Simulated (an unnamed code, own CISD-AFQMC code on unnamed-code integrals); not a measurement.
CH2O, SMILES `C=O` (lower singlet) (charge 0, multiplicity 1). This singlet lies 3.25 eV below the relaxed triplet at the level composite: frozen-core CCSD(T) with HF/cc-pVQZ and the correlation energy extrapolated as X^-3 from cc-pVTZ and cc-pVQZ, plus phaseless AFQMC minus CCSD(T) in cc-pVTZ // B3LYP-D3(BJ)/def2-TZVP (unnamed code).

Z-matrix (Å, degrees):
```
C
O 1 1.1988
H 1 1.1076 2 122.05
H 1 1.1076 3 115.90 2 180.00
```
Charge 0, multiplicity 1.

Frozen-core correlation energies in cc-pVTZ at a geometry from B3LYP-D3(BJ)/def2-TZVP, on an HF energy of -113.91208 Ha (<S^2> = 0.00). Wave-function levels are from the unnamed code, the walk from an own CISD-AFQMC code on the unnamed code integrals (time step 0.005/Ha, trial state from CCSD amplitudes, largest double 0.11).

| level | correlation energy (mHa) |
|---|---|
| MP2 | -394.9 |
| CCSD | -405.1 |
| CCSD(T) | -421.6 |

Task: What correlation energy does phaseless AFQMC give, and where does it lie among these levels?

Result: -422.8 ± 0.4 mHa (one standard error). AFQMC minus each level: MP2 -27.9 mHa, CCSD -17.6 mHa, CCSD(T) -1.2 mHa.
